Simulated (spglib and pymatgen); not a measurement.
## KBa₂Nb₃O₉ structure problem

An unreduced description of a crystal follows.

```yaml
crystal:
  lattice:
    - [-2.91739, 5.05308, 7.13864]
    - [5.83479, 0.00000, 7.13864]
    - [-2.91739, 5.05308, 0.00000]
  atoms:
    - { symbol: Ba, position: [0.71115, 0.52933, 0.26898] }
    - { symbol: Ba, position: [0.03732, 0.86266, 0.60948] }
    - { symbol: K, position: [0.37423, 0.19600, 0.93923] }
    - { symbol: Nb, position: [0.87423, 0.19600, 0.43923] }
    - { symbol: Nb, position: [0.20433, 0.52933, 0.77580] }
    - { symbol: Nb, position: [0.54414, 0.86266, 0.10266] }
    - { symbol: O, position: [0.70208, 0.53224, 0.77950] }
    - { symbol: O, position: [0.87423, 0.69600, 0.43923] }
    - { symbol: O, position: [0.87423, 0.69600, 0.93923] }
    - { symbol: O, position: [0.54202, 0.36412, 0.10768] }
    - { symbol: O, position: [0.37423, 0.19600, 0.43923] }
    - { symbol: O, position: [0.04638, 0.85976, 0.09896] }
    - { symbol: O, position: [0.20644, 0.02788, 0.77078] }
    - { symbol: O, position: [0.20644, 0.02788, 0.27514] }
    - { symbol: O, position: [0.54202, 0.36412, 0.60332] }
```

Task: Reduce this cell to its standard setting and name the space group.

Result: Trigonal, point group -3m, Pearson symbol hP15; the primitive cell holds 15 atoms. Sites, in one of the equivalent choices of origin:

Space group P-3m1 (No. 164); a = 5.8348 Å, b = 5.8348 Å, c = 7.1386 Å, α = 90.00°, β = 90.00°, γ = 120.00°

```tsv
atom	site	symmetry	x	y	z
K	1a	-3m.	0.0000	0.0000	0.0000
Ba	2d	3m.	0.6667	0.3333	0.3297
Nb	1b	-3m.	0.0000	0.0000	0.5000
Nb	2d	3m.	0.3333	0.6667	0.1634
O	6i	.m.	0.1681	0.3362	0.3359
O	3e	.2/m.	0.0000	0.5000	0.0000
```

Structure: Materials Project mp-1223493, relaxed with DFT. (spglib and pymatgen; tolerance 0.01 Å.)
